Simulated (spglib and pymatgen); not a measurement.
Total pair distribution g(r) of the ideal crystal, all pairs weighted alike, broadened by a Gaussian of σ = 0.08 Å:

```
r (Å) | g(r)
      2.4 |  0.00
      2.5 |  0.01
      2.6 | ## 0.20
      2.7 | ############ 1.17
      2.8 | ######################### 2.46
      2.9 | ###################### 2.18
      3.0 | ######## 0.80
      3.1 | ############## 1.38
      3.2 | ################ 1.53
      3.3 | #### 0.36
      3.4 | # 0.05
      3.5 | ### 0.33
      3.6 | ########## 0.95
      3.7 | ##################### 2.02
      3.8 | ############################## 2.95
      3.9 | ########################## 2.52
      4.0 | ################# 1.66
      4.1 | ########## 1.02
      4.2 | ################### 1.84
      4.3 | ############# 1.26
      4.4 | #### 0.38
      4.5 | ######### 0.87
      4.6 | ############ 1.18
      4.7 | ####### 0.70
      4.8 | ### 0.32
      4.9 | ## 0.16
      5.0 | ####### 0.66
      5.1 | ########### 1.04
      5.2 | ####### 0.67
      5.3 | ## 0.19
      5.4 | # 0.10
      5.5 | ##### 0.52
      5.6 | ########### 1.05
      5.7 | ######### 0.91
      5.8 | ####### 0.67
      5.9 | ############## 1.39
      6.0 | ############## 1.41
```

**Question.** Pick the candidate that matches the pair distribution.
A) SnBr2, Pnma (No. 62), a = 8.7649 Å, b = 4.2395 Å, c = 10.7007 Å, α = β = γ = 90.00°
B) SnTe, Fm-3m (No. 225), a = b = c = 6.3716 Å, α = β = γ = 90.00°
C) TlBr, Cmcm (No. 63), a = 4.4195 Å, b = 12.4445 Å, c = 4.9718 Å, α = β = γ = 90.00°
D) RbBr, Fm-3m (No. 225), a = b = c = 6.9119 Å, α = β = γ = 90.00°

**Answer.** A, SnBr2, Pnma (No. 62), a = 8.7649 Å, b = 4.2395 Å, c = 10.7007 Å, α = β = γ = 90.00°

Other candidates: RbBr, DFT-relaxed, Materials Project mp-22867; SnTe, DFT-relaxed, Materials Project mp-1883; TlBr, DFT-relaxed, Materials Project mp-568949.

Structure: Materials Project mp-29862, relaxed with DFT. By spglib and pymatgen, symprec 0.01 Å.
